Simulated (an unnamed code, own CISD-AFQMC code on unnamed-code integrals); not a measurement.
H3AlSi, SMILES `[AlH2][SiH]` (singlet; the order of the spin states depends on the level) (charge 0, multiplicity 1). This singlet lies 0.19 eV below the relaxed triplet at the level composite: frozen-core CCSD(T) with HF/cc-pVQZ and the correlation energy extrapolated as X^-3 from cc-pVTZ and cc-pVQZ, plus CCSDT(Q) minus CCSD(T) in cc-pVDZ // PBE0-D3(BJ)/def2-TZVP (unnamed code); other levels give the other order.

Z-matrix (Å, degrees):
```
Al
H 1 1.5966
H 1 1.5966 2 118.20
Si 1 2.4690 2 120.91 3 -179.38
H 4 1.5381 1 82.70 2 89.69
```
Charge 0, multiplicity 1.

Frozen-core energies in cc-pVDZ from the unnamed code at a geometry from PBE0-D3(BJ)/def2-TZVP; the HF reference has <S^2> = 0.00 (restricted, and unstable towards unrestricted orbitals) and the T1 diagnostic is 0.016.

```json
[
 {"level": "HF", "energy (Ha)": "-532.50971", "difference from CCSDT(Q) (mHa)": "196.30"},
 {"level": "MP2", "energy (Ha)": "-532.65684", "difference from CCSDT(Q) (mHa)": "49.17"},
 {"level": "CCSD", "energy (Ha)": "-532.69974", "difference from CCSDT(Q) (mHa)": "6.27"},
 {"level": "CCSD(T)", "energy (Ha)": "-532.70455", "difference from CCSDT(Q) (mHa)": "1.47"},
 {"level": "CCSDT", "energy (Ha)": "-532.70573", "difference from CCSDT(Q) (mHa)": "0.29"},
 {"level": "phaseless AFQMC, CISD trial (own CISD-AFQMC code on the unnamed code integrals; ±0.19 mHa)", "energy (Ha)": "-532.70575", "difference from CCSDT(Q) (mHa)": "0.27"},
 {"level": "CCSDT(Q)", "energy (Ha)": "-532.70601", "difference from CCSDT(Q) (mHa)": "0.00"}
]
```
